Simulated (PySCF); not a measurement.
C2H3BO3.

```xyz
9

O     -1.3133     1.6150     0.0000
C     -0.4240     0.8037     0.0000
C      1.1218     0.9379     0.0000
O      1.2767    -0.5157     0.0000
B     -0.0731    -0.7878     0.0000
O     -0.6313    -2.0121     0.0000
H      1.5599     1.3900     0.9047
H      1.5599     1.3900    -0.9047
H     -1.5987    -1.9891     0.0000
```
Charge 0, spin multiplicity 1.

Geometry: TPSSh-D3(BJ)/def2-SVP. The structure was generated by enumeration, and PubChem lists no compound with its InChIKey, so it may never have been made. The values are those of a single conformer.

Computed with PySCF with KT2/pcSseg-1. Non-relativistic, no solvent.

### Question
Give the absolute GIAO shielding of each atom: isotropic value and principal components (ppm). (Estimate from the structure and the level; the computed values follow.)

### Answer

```json
[
 {"atom": "O1", "σ(iso)": "-415.9", "σ11": "-1180.5", "σ22": "-379.5", "σ33": "312.3", "span": "1492.8"},
 {"atom": "C2", "σ(iso)": "-34.7", "σ11": "-98.7", "σ22": "-64.6", "σ33": "59.2", "span": "157.8"},
 {"atom": "C3", "σ(iso)": "96.6", "σ11": "70.6", "σ22": "91.7", "σ33": "127.5", "span": "57.0"},
 {"atom": "O4", "σ(iso)": "126.6", "σ11": "-80.2", "σ22": "205.2", "σ33": "254.8", "span": "335.0"},
 {"atom": "B5", "σ(iso)": "74.3", "σ11": "45.5", "σ22": "73.4", "σ33": "104.1", "span": "58.6"},
 {"atom": "O6", "σ(iso)": "213.3", "σ11": "134.9", "σ22": "238.7", "σ33": "266.3", "span": "131.4"},
 {"atom": "H7", "σ(iso)": "26.6", "σ11": "24.0", "σ22": "25.3", "σ33": "30.5", "span": "6.5"},
 {"atom": "H8", "σ(iso)": "26.6", "σ11": "24.0", "σ22": "25.3", "σ33": "30.5", "span": "6.5"},
 {"atom": "H9", "σ(iso)": "27.3", "σ11": "21.7", "σ22": "23.9", "σ33": "36.4", "span": "14.7"}
]
```
